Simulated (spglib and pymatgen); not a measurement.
**Gd3AlCdS7: a form to analyse**

```yaml
crystal:
  lattice:
    - [9.84770, 0.00000, 0.00000]
    - [-4.92385, 8.52836, 0.00000]
    - [0.00000, 0.00000, 6.25246]
  atoms:
    - { symbol: Gd, position: [0.76634, 0.14715, 0.21980] }
    - { symbol: Gd, position: [0.61919, 0.76634, 0.71980] }
    - { symbol: Gd, position: [0.85285, 0.61919, 0.21980] }
    - { symbol: Gd, position: [0.23366, 0.85285, 0.71980] }
    - { symbol: Gd, position: [0.38081, 0.23366, 0.21980] }
    - { symbol: Gd, position: [0.14715, 0.38081, 0.71980] }
    - { symbol: Al, position: [0.66667, 0.33333, 0.64269] }
    - { symbol: Al, position: [0.33333, 0.66667, 0.14269] }
    - { symbol: Cd, position: [0.00000, 0.00000, 0.02345] }
    - { symbol: Cd, position: [0.00000, 0.00000, 0.52345] }
    - { symbol: S, position: [0.84980, 0.10804, 0.79646] }
    - { symbol: S, position: [0.74176, 0.84980, 0.29646] }
    - { symbol: S, position: [0.89196, 0.74176, 0.79646] }
    - { symbol: S, position: [0.15020, 0.89196, 0.29646] }
    - { symbol: S, position: [0.25824, 0.15020, 0.79646] }
    - { symbol: S, position: [0.10804, 0.25824, 0.29646] }
    - { symbol: S, position: [0.90328, 0.42341, 0.48682] }
    - { symbol: S, position: [0.47987, 0.90328, 0.98682] }
    - { symbol: S, position: [0.57659, 0.47987, 0.48682] }
    - { symbol: S, position: [0.09672, 0.57659, 0.98682] }
    - { symbol: S, position: [0.52013, 0.09672, 0.48682] }
    - { symbol: S, position: [0.42341, 0.52013, 0.98682] }
    - { symbol: S, position: [0.66667, 0.33333, 0.00662] }
    - { symbol: S, position: [0.33333, 0.66667, 0.50662] }
```

Problem. Compute the reciprocal basis b1, b2, b3 (a_i·b_j = 2π δ_ij).

Solution. rows in 1/Å:
```
0.6380  0.3684  0.0000
0.0000  0.7367  0.0000
0.0000  0.0000  1.0049
```

Zone volume 0.4724 Å⁻³.

Problem. How many irreducible k-points remain of a Γ-centred 4×4×6 mesh, with time reversal?

Solution. 16 of 96.

Problem. Give a standard band path and its points in this reciprocal basis.

Solution. One answer among several that fit: the path of Hinuma et al. (seekpath, lattice type hP2): Γ–M, M–K, K–Γ, Γ–A, A–L, L–H, H–A, L–M, H–K.

```
point      k1      k2      k3
-----  ------  ------  ------
Γ      0.0000  0.0000  0.0000
M      0.5000  0.0000  0.0000
K      0.3333  0.3333  0.0000
A      0.0000  0.0000  0.5000
L      0.5000  0.0000  0.5000
H      0.3333  0.3333  0.5000
```

Coordinates from mp-1192574 of the Materials Project (computed, not measured). Worked out with spglib and pymatgen to 0.01 Å.
